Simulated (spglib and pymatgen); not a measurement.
An unreduced description of a crystal follows.

```
CELL_PARAMETERS angstrom
      8.70651     3.71180     3.19504
     -8.70651     0.00000     6.39009
      0.00000     0.00000     6.39009
ATOMIC_POSITIONS crystal
  Al 0.19595 0.49040 0.92042
  Al 0.54629 0.24061 0.63990
  Al 0.54629 0.74024 0.84911
  Al 0.54629 0.93905 0.94146
  Al 0.89663 0.19108 0.86940
  Al 0.91231 0.95585 0.80585
  Al 0.89663 0.68926 0.37122
  Al 0.18027 0.22381 0.90391
  Al 0.17981 0.72335 0.98360
  Al 0.91277 0.45631 0.88416
  Al 0.19595 0.98858 0.42224
  Al 0.54629 0.43942 0.14993
  Fe 0.54629 0.08983 0.10545
  Mn 0.54629 0.58983 0.68239
```

Task: What is the symmetry of this crystal? Give space group, standard cell and sites.

Result: Orthorhombic, point group mm2, Pearson symbol oS28; the primitive cell holds 14 atoms. Sites, in one of the equivalent choices of origin:

Space group Amm2 (No. 38); a = 8.707 Å, b = 7.424 Å, c = 6.390 Å, α = β = γ = 90.00°

```tsv
atom	site	symmetry	x	y	z
Mn	2b	mm2	0.5000	0.5000	0.0375
Al	4d	m..	0.0000	0.3168	0.2890
Al	4e	m..	0.5000	0.1830	0.2100
Al	8f	1	0.2491	0.3248	0.0009
Al	4c	.m.	0.1508	0.0000	0.1458
Al	4c	.m.	0.3496	0.0000	0.8546
Fe	2a	mm2	0.0000	0.0000	0.4605
```

Structure: Materials Project mp-1221672, relaxed with DFT. Analysis: spglib and pymatgen, 0.01 Å.
